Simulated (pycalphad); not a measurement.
Computed with pycalphad from the COST 507 light-alloy database (1999), at 1 atm. The data set is of 1999 and partly superseded. Kinetics are ignored, which matters at the lower temperatures.

Molar enthalpy of Cu-4.337Cr (wt.%) in equilibrium (SER reference):

| T (K) | H (kJ/mol) | phases |
|---|---|---|
| 2250 | 73.93 | LIQUID |
| 2150 | 70.70 | LIQUID |
| 2050 | 67.47 | LIQUID |
| 1950 | 64.24 | LIQUID |
| 1850 | 61.02 | LIQUID |
| 1750 | 57.81 | LIQUID |
| 1650 | 54.61 | LIQUID |
| 1600 | 53.01 | LIQUID |
| 1550 | 51.28 | LIQUID + BCC_A2 |
| 1450 | 46.84 | LIQUID + BCC_A2 |
| 1350 | 42.90 | LIQUID + BCC_A2 |
| 1300 | 28.22 | FCC_A1 + BCC_A2 |
| 1250 | 26.56 | FCC_A1 + BCC_A2 |
| 1150 | 23.39 | FCC_A1 + BCC_A2 |
| 1050 | 20.38 | FCC_A1 + BCC_A2 |
| 950 | 17.46 | FCC_A1 + BCC_A2 |
| 850 | 14.62 | FCC_A1 + BCC_A2 |
| 750 | 11.84 | FCC_A1 + BCC_A2 |
| 650 | 9.11 | FCC_A1 + BCC_A2 |
| 550 | 6.44 | FCC_A1 + BCC_A2 |

Cooling from 1600 K to 1300 K, across the freezing range, releases 24.8 kJ/mol, or 394 J/g. The slope is 32 J/(mol K) in the liquid and 33 J/(mol K) just below the solidus, where it includes any heat of precipitation. Liquidus 1558 K, solidus 1348 K. Changes were sought between steps of 50 K, so a narrower field can be missed.

FCC_A1 is fcc; BCC_A2 is bcc.
